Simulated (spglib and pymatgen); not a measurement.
```cif
data_LuTl3
_chemical_formula_sum 'Lu1 Tl3'
_space_group_name_H-M_alt 'Pm-3m'
_space_group_IT_number 221
_space_group_name_Hall '-P 4 2 3'
_cell_length_a 4.68798
_cell_length_b 4.68798
_cell_length_c 4.68798
_cell_angle_alpha 90.000
_cell_angle_beta 90.000
_cell_angle_gamma 90.000
loop_
_atom_site_label
_atom_site_type_symbol
_atom_site_symmetry_multiplicity
_atom_site_Wyckoff_symbol
_atom_site_fract_x
_atom_site_fract_y
_atom_site_fract_z
_atom_site_occupancy
Lu1 Lu 1 a 0.00000 0.00000 0.00000 1
Tl1 Tl 3 c 0.00000 0.50000 0.50000 1
```

### Question
Do the factor-group analysis of the Γ-point phonons.

### Answer
Point group m-3m, 4 atoms in the primitive cell, 12 modes. Γ = 3T1u + T2u. Acoustic: T1u. IR active: 2T1u. Raman active: none. Silent: T2u. (Labels as in phonopy's character tables, standard setting.)

Structure: Materials Project mp-2060, relaxed with DFT. (spglib and pymatgen; tolerance 0.01 Å.)
